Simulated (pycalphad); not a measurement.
An equivalent pycalphad script:

```python
from pycalphad import Database, equilibrium, calculate, variables as v
import numpy as np
db = Database('COST507.tdb')
comps = ['CU', 'AL', 'VA']
phases = ['ALCU_DELTA', 'ALCU_EPSILON', 'ALCU_ETA', 'ALCU_PRIME', 'ALCU_THETA', 'ALCU_ZETA', 'BCC_A2', 'FCC_A1', 'GAMMA_D83', 'GAMMA_H', 'LIQUID']
eq = equilibrium(db, comps, phases, {v.X('AL'): 0.663, v.T: np.arange(2050, 499, -50), v.P: 101325, v.N: 1}, output=['HM', 'SM'])
```

Source of the numbers: pycalphad with the COST 507 light-alloy database (1999); pressure 1 atm. The data set is of 1999 and partly superseded. Amounts are mole fractions of atoms.

Results at three of the temperatures:

```
T = 2050.00 K, P = 101325 Pa, N = 1 mol of atoms
G = -154523 J/mol, H = 51249 J/mol, S = 100.38 J/(mol K)  (SER reference)
chemical potentials (J/mol): Cu -176848, Al -143176
phase             fraction      x(Cu)      x(Al)
LIQUID              1.0000     0.3370     0.6630
```

```
T = 1850.00 K, P = 101325 Pa, N = 1 mol of atoms
G = -134759 J/mol, H = 45070 J/mol, S = 97.21 J/(mol K)  (SER reference)
chemical potentials (J/mol): Cu -156864, Al -123524
phase             fraction      x(Cu)      x(Al)
LIQUID              1.0000     0.3370     0.6630
```

```
T = 600.00 K, P = 101325 Pa, N = 1 mol of atoms
G = -35520 J/mol, H = -8002 J/mol, S = 45.86 J/(mol K)  (SER reference)
chemical potentials (J/mol): Cu -56867, Al -24669
phase             fraction      x(Cu)      x(Al)
ALCU_THETA          0.9770     0.3332     0.6668
ALCU_ETA            0.0230     0.5003     0.4997
```

Changes of the phase set, refined by bisection:

```tsv
T (K)	phases above	phases below
888.8	liquid	ALCU_ETA + liquid
869.0	ALCU_ETA + liquid	ALCU_ETA + ALCU_THETA
```

Database names, with the compositions (at.%) that they take in these runs: ALCU_THETA: Al 67 Cu 33; ALCU_ETA: Cu 50 Al 49.
